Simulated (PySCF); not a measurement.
Gas-phase reaction: 2 AgCl = 2 Ag + Cl2

Computed with PySCF and rigid-rotor harmonic-oscillator thermochemistry at 1 bar. † marks an energy on the PBE0/def2-TZVP geometry and frequencies. CCSD(T) freezes the core. Open shells (unrestricted): Ag (multiplicity 2); the rest are closed-shell singlets. Ag: scalar-relativistic def2 core potential, no spin-orbit coupling. CCSD(T) isn't extrapolated to the basis-set limit.

PBE0/def2-SVP† gives ΔH°(298 K) = 375 kJ.

**Question.** What do CCSD(T)/def2-SVP†, LDA/def2-TZVP†, M06-2X/def2-TZVP† give?

**Answer.** CCSD(T)/def2-SVP†: 378 kJ; LDA/def2-TZVP†: 371 kJ; M06-2X/def2-TZVP†: 353 kJ. For scale, ΔH°(298 K) is 375 kJ at this level, 391 kJ at ωB97M-V/def2-TZVP†, and runs from 321 to 563 kJ over the 18 levels computed.
